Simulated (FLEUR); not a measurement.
## 1 ML Fe on W(110), 3 substrate layers: anisotropy by force theorems

Aim: the anisotropy of 1 ML Fe on W(110), 3 substrate layers from single passes in the potential of one collinear state.

Calculated with FLEUR MaX-R8.1; PBE; all-electron FLAPW film, Dirac cores, scalar-relativistic bands.

## (1) Set-up

The cell holds 4 atoms: 3 W and 1 Fe. Its edges and angles: a = 2.741 Å, b = 2.741 Å, c = 20.552 Å, α = 90.0°, β = 90.0°, γ = 109.5°. Pseudomorphic film, hard-sphere layer spacings, unrelaxed. Vacuum lies along c.

## (2) Self-consistent state

The force theorems are single passes in this state's potential, so it has to be converged first.

No symmetry is used, so that later steps may turn the spins freely; k and −k are joined. FLEUR takes the sheet as a true film: the images along c are dropped, heights are typed in bohr, and the vacuum on both sides is semi-infinite. inpgen writes inp.xml from crystal.txt; cutoffs, mixing, functional, smearing and local orbitals are then set in the file. The k list scf (kpts.xml, not shown) is a Γ-centred 10×10×1 mesh; where the ranks do not divide the number of points, some are split in two of half the weight.

Input file inp.xml:

```
<?xml version="1.0" encoding="UTF-8" standalone="no"?>
<fleurInput fleurInputVersion="0.39">
   <comment>
      FeW3
   </comment>
   <calculationSetup>
      <cutoffs Kmax="3.6" Gmax="10.8" GmaxXC="10.8" numbands="0"/>
      <scfLoop itmax="150" minDistance="0.00002" maxIterBroyd="15" imix="Anderson" alpha="0.03" precondParam="0.0" spinf="2.0" sdNocoIR="T"/>
      <coreElectrons ctail="F" frcor="F" kcrel="0" coretail_lmax="0"/>
      <xcFunctional name="pbe" relativisticCorrections="F"/>
      <magnetism jspins="2" l_noco="F" l_ss="F">
         <qss>0.0 0.0 0.0</qss>
         <mtNocoParams l_mperp="F" l_mtNocoPot="F" l_relaxSQA="F" mag_mixing_scheme="0" mix_RelaxWeightOffD="1.0" l_constrained="F" mix_constr="1.0"/>
         <sourceFreeMag l_sourceFree="F" l_scaleMag="F" mag_scale="1.0"/>
      </magnetism>
      <soc l_soc="F" theta="0.0" phi="0.0" spav="F"/>
      <expertModes spex="0" secvar="F"/>
      <geometryOptimization l_f="F" forcealpha="1.0" forcemix="BFGS" epsdisp="0.00001" epsforce="0.00001"/>
      <ldaU l_linMix="F" mixParam="0.05" spinf="1.0"/>
   </calculationSetup>
   <cell>
      <bzIntegration valenceElectrons="58.0" mode="hist" fermiSmearingEnergy="0.00183747">
         <kPointListSelection listName="scf"/>
         <xi:include xmlns:xi="http://www.w3.org/2001/XInclude" href="kpts.xml"> </xi:include>
      </bzIntegration>
      <xi:include xmlns:xi="http://www.w3.org/2001/XInclude" href="sym.xml"> </xi:include>
      <filmLattice scale="1.0" dVac="17.86" dTilda="20.36">
         <bravaisMatrixFilm>
            <row-1>    2.9901986846301867    -4.2287799887506399</row-1>
            <row-2>    2.9901986846301867     4.2287799887506399</row-2>
         </bravaisMatrixFilm>
         <vacuumEnergyParameters vacuum="1" spinUp="-.25" spinDown="-.25"/>
         <vacuumEnergyParameters vacuum="2" spinUp="-.25" spinDown="-.25"/>
      </filmLattice>
   </cell>
   <atomSpecies>
      <species name="Tungsten (W)" element="W" atomicNumber="74">
         <mtSphere radius="2.34" gridPoints="773" logIncrement="0.017"/>
         <atomicCutoffs lmax="8" lnonsphr="6"/>
         <electronConfig flipSpins="F">
            <coreConfig>(1s1/2) (2s1/2) (2p1/2) (2p3/2) (3s1/2) (3p1/2) (3p3/2) (4s1/2) (3d3/2) (3d5/2) (4p1/2) (4p3/2) (4d3/2) (4d5/2) (4f5/2) (4f7/2)</coreConfig>
            <valenceConfig>(5s1/2) (5p1/2) (5p3/2) (6s1/2) (5d3/2) (5d5/2)</valenceConfig>
            <stateOccupation state="(5d3/2)" spinUp="0.800000" spinDown="0.800000"/>
            <stateOccupation state="(5d5/2)" spinUp="1.200000" spinDown="1.200000"/>
         </electronConfig>
         <energyParameters s="6" p="6" d="5" f="5"/>
         <lo type="SCLO" l="0" n="5" eDeriv="0"/>
         <lo type="SCLO" l="1" n="5" eDeriv="0"/>
      </species>
      <species name="Iron (Fe) 2.800" element="Fe" atomicNumber="26">
         <mtSphere radius="2.34" gridPoints="773" logIncrement="0.016"/>
         <atomicCutoffs lmax="8" lnonsphr="6"/>
         <electronConfig flipSpins="F">
            <coreConfig>(1s1/2) (2s1/2) (2p1/2) (2p3/2)</coreConfig>
            <valenceConfig>(3s1/2) (3p1/2) (3p3/2) (4s1/2) (3d3/2) (3d5/2)</valenceConfig>
            <stateOccupation state="(3d3/2)" spinUp="1.4" spinDown="1.0"/>
            <stateOccupation state="(3d5/2)" spinUp="3.0" spinDown="0.6"/>
         </electronConfig>
         <energyParameters s="4" p="4" d="3" f="4"/>
         <lo type="SCLO" l="0" n="3" eDeriv="0"/>
         <lo type="SCLO" l="1" n="3" eDeriv="0"/>
      </species>
   </atomSpecies>
   <atomGroups>
      <atomGroup species="Tungsten (W)">
         <filmPos label="                   1">.0000000000 .0000000000 -6.1904891578</filmPos>
         <force calculate="T" relaxXYZ="TTT"/>
         <nocoParams  alpha="0.0" beta="0.0"/>
      </atomGroup>
      <atomGroup species="Tungsten (W)">
         <filmPos label="                   2">1.000/2.000 1.000/2.000 -1.9616653326</filmPos>
         <force calculate="T" relaxXYZ="TTT"/>
         <nocoParams  alpha="0.0" beta="0.0"/>
      </atomGroup>
      <atomGroup species="Tungsten (W)">
         <filmPos label="                   3">.0000000000 .0000000000 2.2671584925</filmPos>
         <force calculate="T" relaxXYZ="TTT"/>
         <nocoParams  alpha="0.0" beta="0.0"/>
      </atomGroup>
      <atomGroup species="Iron (Fe) 2.800">
         <filmPos label="                   4">1.000/2.000 1.000/2.000 6.1904891578</filmPos>
         <force calculate="T" relaxXYZ="TTT"/>
         <nocoParams  alpha="0.0" beta="0.0"/>
      </atomGroup>
   </atomGroups>
   <output dos="F" band="F" slice="F">
      <bandDOS minEnergy="-.5*Htr" maxEnergy="0.5*Htr" sigma="0.015" storeEVData="T"/>
      <plotting iplot="0" polar="F">
         <plot TwoD="T" vec1="  1.0  0.0  0.0" vec2="  0.0  1.0  0.0" vec3="  0.0  0.0  1.0" zero="  0.0  0.0 -0.5" file="plot"/>
      </plotting>
      <moessbauerParams electricFieldGradient="F" isomerShift="F" coreHyperfine="F" valenceHyperfine="F"/>
   </output>
</fleurInput>
```

Input file crystal.txt:

```
FeW3
&input film=T cartesian=F /
1.58234500000  -2.23777400000  0.00000000000
1.58234500000  2.23777400000  0.00000000000
0.00000000000  0.00000000000  1.00000000000
1.8897261246
1.0 1.0 1.0

4
74 0.00000000000  0.00000000000  -6.19048915775
74 0.50000000000  0.50000000000  -1.96166533262
74 0.00000000000  0.00000000000  2.26715849251
26 0.50000000000  0.50000000000  6.19048915775 : 2.800

&kpt div1=10 div2=10 div3=1 gamma=T /
```

Launch:

```
$ OMP_NUM_THREADS=1 inpgen -f crystal.txt -nosym -noco > inpgen.log  # inp.xml is then edited as shown
$ OMP_NUM_THREADS=1 mpirun -n 4 fleur_MPI > fleur.log
```

Log:

```text
Welcome to FLEUR        (www.flapw.de)
      MaX-Release 8.1          (www.max-centre.eu)

 ========== k-point set info ==========
 Selected k-point list: scf
 k-point list type: mesh
 0 x 0 x 0
 Number of k points: 52

 ------------Calculation Setup---------------------------
 Number of MPI-tasks      :            4
 Number of PE/node        :            4
 Number of OMP-threads    :            1
 k-points in parallel     :            4
 pe's per k-point         :            1
 No of k-point loops      :           13
 Eigenvalue solver        :       lapack
 Number of basis functions:          452
 Approximate size of matrices (H+S) per k-point:         0.006 GB
 --------------------------------------------------------
 Iteration:     1   Distance:      31.84894765 me/bohr^3
 Iteration:     2   Distance:      54.62353337 me/bohr^3
 Iteration:     3   Distance:      15.97002438 me/bohr^3
 Iteration:     4   Distance:      14.99460290 me/bohr^3
 Iteration:     5   Distance:      19.71749633 me/bohr^3
 Iteration:     6   Distance:       8.30303127 me/bohr^3
 Iteration:     7   Distance:      12.40748942 me/bohr^3
 Iteration:     8   Distance:       8.73525897 me/bohr^3
 Iteration:     9   Distance:       7.24843510 me/bohr^3
 Iteration:    10   Distance:       8.79058648 me/bohr^3
[... 33 iterations left out ...]
 Iteration:    44   Distance:       0.00043164 me/bohr^3
 Iteration:    45   Distance:       0.00012035 me/bohr^3
 Iteration:    46   Distance:       0.00007821 me/bohr^3
 Iteration:    47   Distance:       0.00007155 me/bohr^3
 Iteration:    48   Distance:       0.00009097 me/bohr^3
 Iteration:    49   Distance:       0.00003725 me/bohr^3
 Iteration:    50   Distance:       0.00003587 me/bohr^3
 Iteration:    51   Distance:       0.00003355 me/bohr^3
 Iteration:    52   Distance:       0.00002393 me/bohr^3
 Iteration:    53   Distance:       0.00001202 me/bohr^3

 ********************************************************************
 Run finished successfully
 Stop message:
   all done
 ********************************************************************

--- out.xml (last complete iteration) ---
<iteration numberForCurrentRun="   53" overallNumber="   53">
         [... left out ...]
         <bandgap value="0.0075649184" units="eV"/>
         <sumValenceSingleParticleEnergies value="-71.5809854083" units="Htr"/>
         <FermiEnergy value="-0.1593829627" units="Htr"/>
         <valenceDensity>
            <mtCharges spin="1">
               <mtCharge atomType="1" total="5.6985114" s="1.1599092" p="3.0459773" d="1.4772180" f="0.0130346"/>
               <mtCharge atomType="2" total="5.7483031" s="1.1567627" p="3.0738905" d="1.4964011" f="0.0180327"/>
               <mtCharge atomType="3" total="5.6928817" s="1.1555582" p="3.0602110" d="1.4561884" f="0.0176022"/>
               <mtCharge atomType="4" total="8.7236510" s="1.1954783" p="3.1291829" d="4.3905281" f="0.0066865"/>
            </mtCharges>
            <mtCharges spin="2">
               <mtCharge atomType="1" total="5.6630292" s="1.1588628" p="3.0392942" d="1.4499822" f="0.0125820"/>
               <mtCharge atomType="2" total="5.7270472" s="1.1567626" p="3.0726721" d="1.4764296" f="0.0180129"/>
               <mtCharge atomType="3" total="5.7496020" s="1.1587998" p="3.0703918" d="1.5009384" f="0.0165939"/>
               <mtCharge atomType="4" total="6.0082481" s="1.1777632" p="3.1333895" d="1.6888228" f="0.0067016"/>
            </mtCharges>
            <spinDependentCharge spin="1" total="30.3650296" interstitial="4.3361197" mtSpheres="25.8633472" vacuum1="0.0601119" vacuum2="0.1054509"/>
            <spinDependentCharge spin="2" total="27.6349706" interstitial="4.3407261" mtSpheres="23.1479265" vacuum1="0.0465703" vacuum2="0.0997477"/>
            <totalCharge value="58.0000002316"/>
         </valenceDensity>
         [... left out ...]
         <allElectronCharges>
            <spinDependentCharge spin="1" total="125.3650296" interstitial="4.3539009" mtSpheres="120.8455660" vacuum1="0.0601119" vacuum2="0.1054509"/>
            <spinDependentCharge spin="2" total="122.6349706" interstitial="4.3585292" mtSpheres="118.1301234" vacuum1="0.0465703" vacuum2="0.0997477"/>
            <totalCharge value="248.0000002676"/>
         </allElectronCharges>
         <magneticMomentsInMTSpheres units="muBohr">
            <globalMagMoment atomType="1" vec="0.00000   0.00000   0.03547"/>
            <localMagMoment atomType="1" vec="0.00000   0.00000   0.03547"/>
            <globalMagMoment atomType="2" vec="0.00000   0.00000   0.02125"/>
            <localMagMoment atomType="2" vec="0.00000   0.00000   0.02125"/>
            <globalMagMoment atomType="3" vec="0.00000   0.00000  -0.05667"/>
            <localMagMoment atomType="3" vec="0.00000   0.00000  -0.05667"/>
            <globalMagMoment atomType="4" vec="0.00000   0.00000   2.71540"/>
            <localMagMoment atomType="4" vec="0.00000   0.00000   2.71540"/>
         </magneticMomentsInMTSpheres>
         <moessbauerParams unitsHFF="kG" unitsIS="e/bohr^3" unitsEFG="Htr/bohr^2">
         </moessbauerParams>
         <totalEnergy value="   -49771.1260661205" units="Htr">
            <sumOfEigenvalues value="   -30565.3837469991">
               <coreElectrons value="-30493.8027615908"/>
               <valenceElectrons value="-71.5809854083"/>
            </sumOfEigenvalues>
            <densityCoulombPotentialIntegral value="-85155.2324326041"/>
            <densityEffectivePotentialIntegral value="-86504.9459316788"/>
            <chargeDenXCDenIntegral value="-1032.0466079128"/>
            <FockExchangeEnergyValence value="0.0000000000"/>
            <FockExchangeEnergyCore value="0.0000000000"/>
            <atomTypeDependentContributions atomType="1">
               <electronNucleiInteractionDifferentMTs value="20162.0752284779"/>
               <MadelungTerm value="-30.3443200971"/>
            </atomTypeDependentContributions>
            <atomTypeDependentContributions atomType="2">
               <electronNucleiInteractionDifferentMTs value="20164.3340979279"/>
               <MadelungTerm value="-28.0384783684"/>
            </atomTypeDependentContributions>
            <atomTypeDependentContributions atomType="3">
               <electronNucleiInteractionDifferentMTs value="20163.6719470684"/>
               <MadelungTerm value="-28.7967814763"/>
            </atomTypeDependentContributions>
            <atomTypeDependentContributions atomType="4">
               <electronNucleiInteractionDifferentMTs value="1518.9662561188"/>
               <MadelungTerm value="-4.7983170504"/>
            </atomTypeDependentContributions>
            <tkbTimesEntropy value="0.0012775993"/>
            <freeEnergy value="-49771.1273437197"/>
            <extrapolationTo0K value="-49771.1267049201"/>
         </totalEnergy>
         <densityConvergence units="me/bohr^3">
            <chargeDensity spin="1" distance="0.0000038570"/>
            <chargeDensity spin="2" distance="0.0000097773"/>
            <overallChargeDensity distance="0.0000120152"/>
            <spinDensity distance="0.0000087510"/>
         </densityConvergence>
      </iteration>
```

Wall time 5.1 min (4 MPI ranks of Arm Neoverse V1, shared host); peak memory 0.88 GiB.

Spin moment in the muffin-tin sphere by atom:

| atom | spin moment in the muffin-tin sphere (μB) |
| --- | --- |
| W1 | 0.04 |
| W2 | 0.02 |
| W3 | -0.06 |
| Fe4 | 2.72 |

This step gave:

```
free energy                                                       : -1354341.3700 eV
program's band gap on this mesh (in a metal only a level spacing) : 0.007565 eV
magnetization                                                     : 2.730 μB
final state                                                       : ferromagnetic, with opposed induced moments
```

After 53 cycles the largest moment stands at 2.72 μB.

## (3) Anisotropy by the force theorem, rung 1

Anisotropy is a small difference, so it is taken from sums over occupied states at a frozen potential, where most errors cancel.

One pass with spin–orbit coupling for each direction, from the saved density. The k list mae (kpts.xml, not shown) is a Γ-centred 16×16×1 mesh.

inp.xml: that of step 2 with these lines changed.

```diff
@@ -6,4 +6,4 @@
    <calculationSetup>
-      <cutoffs Kmax="3.6" Gmax="10.8" GmaxXC="10.8" numbands="0"/>
-      <scfLoop itmax="150" minDistance="0.00002" maxIterBroyd="15" imix="Anderson" alpha="0.03" precondParam="0.0" spinf="2.0" sdNocoIR="T"/>
+      <cutoffs Kmax="3.6" Gmax="10.8" GmaxXC="10.8" numbands="122"/>
+      <scfLoop itmax="1" minDistance="0.00002" maxIterBroyd="15" imix="Anderson" alpha="0.03" precondParam="0.0" spinf="2.0" sdNocoIR="T"/>
       <coreElectrons ctail="F" frcor="F" kcrel="0" coretail_lmax="0"/>
@@ -15,3 +15,3 @@
       </magnetism>
-      <soc l_soc="F" theta="0.0" phi="0.0" spav="F"/>
+      <soc l_soc="T" theta="0.0" phi="0.0" spav="F"/>
       <expertModes spex="0" secvar="F"/>
@@ -22,3 +22,3 @@
       <bzIntegration valenceElectrons="58.0" mode="hist" fermiSmearingEnergy="0.00183747">
-         <kPointListSelection listName="scf"/>
+         <kPointListSelection listName="mae"/>
          <xi:include xmlns:xi="http://www.w3.org/2001/XInclude" href="kpts.xml"> </xi:include>
@@ -92,2 +92,5 @@
    </output>
+   <forceTheorem>
+      <MAE theta="0.0 1.5707963 1.5707963" phi="0.0 0.0 1.5707963"/>
+   </forceTheorem>
 </fleurInput>
```

Launch:

```
$ OMP_NUM_THREADS=1 mpirun -n 4 fleur_MPI -warn_only > fleur.log
```

Log:

```text
[banner, memory and clock lines left out]
Welcome to FLEUR        (www.flapw.de)
      MaX-Release 8.1          (www.max-centre.eu)

 ========== k-point set info ==========
 Selected k-point list: mae
 k-point list type: mesh
 0 x 0 x 0
 Number of k points: 256

 [... set-up left out ...]
 ********************************************************************
 Run finished successfully
 Stop message:
   Forcetheorem MAE
 ********************************************************************

--- out.xml (force theorem) ---
<Forcetheorem_MAE Angles="3" units="Htr">
            <Angle theta="0.0000000" phi="0.0000000" ev-sum="-71.666989877"/>
            <Angle theta="1.5707963" phi="0.0000000" ev-sum="-71.666997364"/>
            <Angle theta="1.5707963" phi="1.5707963" ev-sum="-71.667046993"/>
         </Forcetheorem_MAE>
```

Wall time 1.8 min (4 MPI ranks); peak memory 1.3 GiB.

Anisotropy energies, by row:

| axis | x | y | z | band energy less the first axis' (meV a cell) |
| --- | --- | --- | --- | --- |
| z | 0 | 0 | 1 | 0 |
| x | 1 | 0 | 0 | -0.2037 |
| y | 0 | 1 | 0 | -1.554 |

Shape anisotropy is not in these numbers.

## (4) Anisotropy by the force theorem, rung 2

A second rung shows how far the first can be trusted.

The k list mae (kpts.xml, not shown) is a Γ-centred 25×25×1 mesh.

inp.xml is that of step 3.

Log:

```text
[banner, memory and clock lines left out]
Welcome to FLEUR        (www.flapw.de)
      MaX-Release 8.1          (www.max-centre.eu)

 ========== k-point set info ==========
 Selected k-point list: mae
 k-point list type: mesh
 0 x 0 x 0
 Number of k points: 628

 [... set-up left out ...]
 ********************************************************************
 Run finished successfully
 Stop message:
   Forcetheorem MAE
 ********************************************************************

--- out.xml (force theorem) ---
<Forcetheorem_MAE Angles="3" units="Htr">
            <Angle theta="0.0000000" phi="0.0000000" ev-sum="-71.667070234"/>
            <Angle theta="1.5707963" phi="0.0000000" ev-sum="-71.667069624"/>
            <Angle theta="1.5707963" phi="1.5707963" ev-sum="-71.667172292"/>
         </Forcetheorem_MAE>
```

Elapsed: 4.3 min, on 4 MPI ranks; peak memory 2.6 GiB; 17 min of CPU time.

Anisotropy energies, by row:

| axis | x | y | z | band energy less the first axis' (meV a cell) |
| --- | --- | --- | --- | --- |
| z | 0 | 0 | 1 | 0 |
| x | 1 | 0 | 0 | 0.0166 |
| y | 0 | 1 | 0 | -2.777 |

(Continued in part 2 of 2.)

[Logs and program files are shortened in this print: banners, set-up blocks, solver, clock and traceback lines can be left out without a mark of their own.]

[Logs are printed without paths, hosts, clocks, repeated set-up lines and the standing remarks that a program may print on its own settings, such as how far it seeks lower states.]

[Hosts, paths, dates, database ids (printed as entryN), source tags and the programs' standing remarks are cut or masked in the printed files.]

[Where a cell is said to come from a database of computed structures, the database is the Materials Project.]
